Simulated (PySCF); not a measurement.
These are B3LYP-D3(BJ)/def2-TZVP // PBE-D3(BJ)/def2-SVP (PySCF) values and carry that method's errors. Isolated molecules, 0 K electronic values unless said otherwise. One relaxed conformer stands for a flexible species; it need not be the lowest. B3LYP has the VWN-RPA correlation part, as in Gaussian. 

Reference species: [Zr(OH)3(H)] (neutral, multiplicity 1).

```json
{
  "HOMO": "-7.39 eV",
  "mean_distance_from_the_central_atom_to_its_bonded_neighbours": "1.916 Å",
  "coordination_number": "4"
}
```

After one change: the HOMO drops by 0.78 eV; the mean distance from the central atom to its bonded neighbours rises by 0.023 Å; the coordination number stays essentially unchanged.

Q: Which change was made? The new species is one of these.
A) [Zr(H)4]
B) [Zr(OH)4]
C) [Zr(OH)2(H)2]
D) [Zr(OH)(H)3]

A: B, [Zr(OH)4]
